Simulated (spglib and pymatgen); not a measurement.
# NbCoAs in Pnma

```cif
data_As4Co4Nb4
_chemical_formula_sum 'Nb4 Co4 As4'
_space_group_name_H-M_alt 'Pnma'
_space_group_IT_number 62
_space_group_name_Hall '-P 2ac 2n'
_cell_length_a 6.30286
_cell_length_b 3.72540
_cell_length_c 7.12482
_cell_angle_alpha 90.000
_cell_angle_beta 90.000
_cell_angle_gamma 90.000
loop_
_space_group_symop_operation_xyz
  'x, y, z'
  '-x, -y, -z'
  '-x+1/2, -y, z+1/2'
  'x+1/2, y, -z+1/2'
  'x+1/2, -y+1/2, -z+1/2'
  '-x+1/2, y+1/2, z+1/2'
  '-x, y+1/2, -z'
  'x, -y+1/2, z'
loop_
_atom_site_label
_atom_site_type_symbol
_atom_site_symmetry_multiplicity
_atom_site_Wyckoff_symbol
_atom_site_fract_x
_atom_site_fract_y
_atom_site_fract_z
_atom_site_occupancy
Nb1 Nb 4 c 0.02348 0.25000 0.17016 1
Co1 Co 4 c 0.15056 0.25000 0.56394 1
As1 As 4 c 0.21830 0.75000 0.37861 1
```

Task: How many optical modes are there at Γ, of which symmetry, and which show in IR and Raman spectra?

Result: Point group mmm, 12 atoms in the primitive cell, 36 modes. Γ = 6Ag + 3B1g + 6B2g + 3B3g + 3Au + 6B1u + 3B2u + 6B3u. Acoustic: B1u + B2u + B3u. IR active: 5B1u + 2B2u + 5B3u. Raman active: 6Ag + 3B1g + 6B2g + 3B3g. Silent: 3Au. (Labels as in phonopy's character tables, standard setting.)

Structure: Materials Project mp-1101967, relaxed with DFT. Worked out with spglib and pymatgen to 0.01 Å.
